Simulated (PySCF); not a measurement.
Gas-phase reaction: SH + 2 O = SO₂ + H

Energies from PySCF, thermal terms from the rigid-rotor harmonic-oscillator model, ideal gas at 1 bar. The comparison is the NASA 1993 polynomial table, which mixes measured and estimated data. † marks an energy on the PBE0/def2-TZVP geometry and frequencies. MP2 freezes the core. Open shells (unrestricted): SH (multiplicity 2), O (multiplicity 3), H (multiplicity 2); the rest are closed-shell singlets. Spin-orbit splitting is ignored; it lowers the true energy and changes the entropy of SH, O. MP2 isn't extrapolated to the basis-set limit. The table's entry may be an old estimate for SH (not checked at source).

```json
[
 {"level": "table", "ΔH°(298 K), kJ": "-716.5"},
 {"level": "M06-2X/def2-TZVP†", "ΔH°(298 K), kJ": "-687.8"},
 {"level": "MP2/def2-TZVPP†", "ΔH°(298 K), kJ": "___"},
 {"level": "PBE0/def2-QZVP†", "ΔH°(298 K), kJ": "-699.5"},
 {"level": "r2SCAN/def2-TZVP†", "ΔH°(298 K), kJ": "___"},
 {"level": "LDA/def2-TZVP†", "ΔH°(298 K), kJ": "___"},
 {"level": "ωB97X-V/def2-TZVP†", "ΔH°(298 K), kJ": "-697.1"}
]
```

Question: Fill in the missing entries.

Answer: 
- MP2/def2-TZVPP†, ΔH°(298 K), kJ: -767.9
- r2SCAN/def2-TZVP†, ΔH°(298 K), kJ: -719.5
- LDA/def2-TZVP†, ΔH°(298 K), kJ: -981.7
